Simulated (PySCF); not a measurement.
Gas-phase reaction: CH2Cl + C2H3 (vinyl) ⇌ CH3Cl + 2 CH

Energies from PySCF, thermal terms from the rigid-rotor harmonic-oscillator model, ideal gas at 1 bar. † marks an energy on the PBE0/def2-TZVP geometry and frequencies; other levels use their own. Open shells (unrestricted): CH2Cl (multiplicity 2), C2H3 (vinyl) (multiplicity 2), CH (multiplicity 2); the rest are closed-shell singlets. Spin-orbit splitting is ignored; it lowers the true energy and changes the entropy of CH. CH2Cl: computed as isolated molecules; such fragments, hydroxides, amides, oligomers or adducts are transient or little studied in the gas. Warning, spin contamination: CH (PBE/def2-SVP, PBE0/def2-SVP†, PBE0/def2-TZVP, r2SCAN/def2-TZVP†).

PBE/def2-SVP gives ΔH°(298 K) = 780 kJ.

**Question.** What do PBE0/def2-TZVP, PBE0/def2-SVP†, r2SCAN/def2-TZVP† give?

**Answer.** PBE0/def2-TZVP: 740 kJ; PBE0/def2-SVP†: 756 kJ; r2SCAN/def2-TZVP†: 750 kJ. For scale, ΔH°(298 K) is 780 kJ at this level, 698 kJ at ωB97M-V/def2-TZVP†, and runs from 697 to 862 kJ over the 14 levels computed († marks an energy on the PBE0/def2-TZVP geometry).
